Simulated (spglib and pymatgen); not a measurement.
**Nb2Cu3O8: one structure**

Nb$_{2}$Cu$_{3}$O$_{8}$: triclinic, a = 5.2590 Å, b = 5.5257 Å, c = 6.2142 Å, α = 73.53°, β = 81.79°, γ = 66.66°.

Problem. Compute d for (-1 3 2) and (1 1 -1) and their interplanar angle.

Solution. d(-1 3 2) = 1.379 Å, d(1 1 -1) = 3.155 Å, angle between normals 90.4°; both lie in the zone [-5 1 -4].

Problem. Compute d for (0 2 -1) and (-1 1 0) and their interplanar angle.

Solution. d(0 2 -1) = 2.094 Å, d(-1 1 0) = 2.936 Å, angle between normals 41.5°; both lie in the zone [112].

Problem. Give the spacings of the planes (032) and (1 -1 1) and the angle between them.

Solution. d(032) = 1.615 Å, d(1 -1 1) = 2.509 Å, angle between normals 120.8°; both lie in the zone [5 2 -3].

The structure is the DFT-relaxed one (GGA, GGA+U or r2SCAN) of Materials Project entry mp-1103953. Analysis: spglib and pymatgen, 0.01 Å.
